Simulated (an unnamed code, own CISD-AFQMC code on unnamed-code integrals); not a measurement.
Members of the series X–O+ and X–S+; each row names its spin state. Isolated molecules, 0 K electronic values unless said otherwise. Strings in code marks are SMILES.

Quantity: adiabatic spin-state energy, in eV. The DFT solution of `[S+]S` and `N[S+]` is unstable or spin-contaminated; the geometry comes from it. HF references are unrestricted for open shells and restricted for singlets. The restricted reference of `[O+]S`, `N[S+]` and `[S+]S` is unstable towards unrestricted orbitals. AFQMC values (own CISD-AFQMC code on the unnamed code integrals) carry a statistical error of up to ±0.015 eV (one standard error) and the bias of the phaseless constraint.

Level 1: composite: frozen-core CCSD(T) with HF/cc-pVQZ and the correlation energy extrapolated as X^-3 from cc-pVTZ and cc-pVQZ, plus phaseless AFQMC minus CCSD(T) in cc-pVTZ // B3LYP-D3(BJ)/def2-TZVP (unnamed code)
Level 2: frozen-core phaseless AFQMC with a CISD trial state/cc-pVDZ // B3LYP-D3(BJ)/def2-TZVP (own CISD-AFQMC code on the unnamed code integrals)
Level 3: frozen-core CCSDTQ/6-31g // B3LYP-D3(BJ)/def2-TZVP (unnamed code)
Level 4: PBE/cc-pVTZ // B3LYP-D3(BJ)/def2-TZVP (unnamed code)

```json
[
 {"species": "`[S+]S`: multiplicity 3 minus multiplicity 1", "level 1": "0.381", "level 2": "0.187", "level 3": "-0.243", "level 4": "0.142"},
 {"species": "`N[S+]`: multiplicity 3 minus multiplicity 1", "level 1": "0.64", "level 2": "0.57", "level 3": "0.407", "level 4": "0.423"},
 {"species": "`[O+]S`: multiplicity 3 minus multiplicity 1", "level 1": "1.18", "level 2": "0.91", "level 3": "0.139", "level 4": "0.82"}
]
```
